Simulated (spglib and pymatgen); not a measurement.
Space group I4/mmm (No. 139); a = 4.033 Å, b = 4.033 Å, c = 14.024 Å, α = 90.00°, β = 90.00°, γ = 90.00°

| atom | site | symmetry | x | y | z |
|---|---|---|---|---|---|
| Rb | 2a | 4/mmm | 0.0000 | 0.0000 | 0.0000 |
| As | 4e | 4mm | 0.0000 | 0.0000 | 0.3488 |
| Ir | 4d | -4m2 | 0.0000 | 0.5000 | 0.2500 |

All As atoms are moved by 0.15 Å along [010], the rest is kept.

Q: Which space group has the crystal after this change?

A: Orthorhombic, point group mm2 (order 4, from 16), Pearson symbol oI10. Sites in one of the equivalent settings:

Space group Imm2 (No. 44); a = c = 4.033 Å, b = 14.024 Å, α = β = γ = 90.00°

| atom | site | symmetry | x | y | z |
|---|---|---|---|---|---|
| Rb | 2a | mm2 | 0.0000 | 0.0000 | 0.0000 |
| As | 4d | m.. | 0.0000 | 0.3488 | 0.0372 |
| Ir | 4d | m.. | 0.0000 | 0.2500 | 0.5000 |

Coordinates from mp-1207207 of the Materials Project (computed, not measured). Worked out with spglib and pymatgen to 0.01 Å.
